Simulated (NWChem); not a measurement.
C2H5ClSi2; SMILES C#C[SiH2][SiH2]Cl

```xyz
10

C      1.5131    -2.7091    -0.3533
C      0.5179    -2.0892    -0.0267
Si    -0.9588    -1.1073     0.4321
Si    -0.7740     1.0283    -0.5246
Cl     0.9119     1.9473     0.2694
H      2.3923    -3.2602    -0.6376
H     -2.1904    -1.7838    -0.0782
H     -1.0462    -0.9857     1.9173
H     -1.9646     1.8690    -0.2012
H     -0.6201     0.9505    -2.0061
```
Atoms are numbered in this order, from 1.

Results from NWChem. Structure relaxed at the PBE0/def2-SVP level. Level M06-L/def2-SVP: energy and gradient on several grids; changes count from the extra-fine grid, which is no exact limit either.

```
grid     size of the energy change (μHa)  largest change of a gradient component (μHa/bohr)  time, medium = 1 (rough)
-------  -------------------------------  -------------------------------------------------  ------------------------
xcoarse                             2000                                              10000                   about 1
coarse                               700                                               2000                   about 1
medium                               200                                                200                   about 1
fine                                  10                                                 80                   about 1
xfine                               < 10                                               < 30                         3
```
